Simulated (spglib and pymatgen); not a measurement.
**Ir$_{3}$W structure problem**

Space group P6₃/mmc (No. 194); a = b = 5.515 Å, c = 4.409 Å, α = β = 90.00°, γ = 120.00°

```tsv
atom	site	symmetry	x	y	z
Ir	6h	mm2	0.3324	0.1662	0.2500
W	2c	-6m2	0.3333	0.6667	0.2500
```

List the spots of the zero-order Laue zone for the beam along [100].

one of each Friedel pair, out to 1.00 1/Å (kinematic intensities, thin crystal, no double diffraction; above 0.5 % of the strongest):

```csv
hkl,g (1/Å),d (Å),I (%)
020,0.419,2.388,28
002,0.454,2.205,100
021,0.476,2.100,70
0 2 -1,0.476,2.100,70
022,0.617,1.620,15
0 2 -2,0.617,1.620,15
023,0.799,1.252,27
0 2 -3,0.799,1.252,27
040,0.837,1.194,8.0
041,0.868,1.153,22
0 4 -1,0.868,1.153,22
004,0.907,1.102,27
042,0.952,1.050,6.0
0 4 -2,0.952,1.050,6.0
024,0.999,1.001,5.4
0 2 -4,0.999,1.001,5.4
```

Coordinates from mp-30745 of the Materials Project (computed, not measured). By spglib and pymatgen, symprec 0.01 Å.
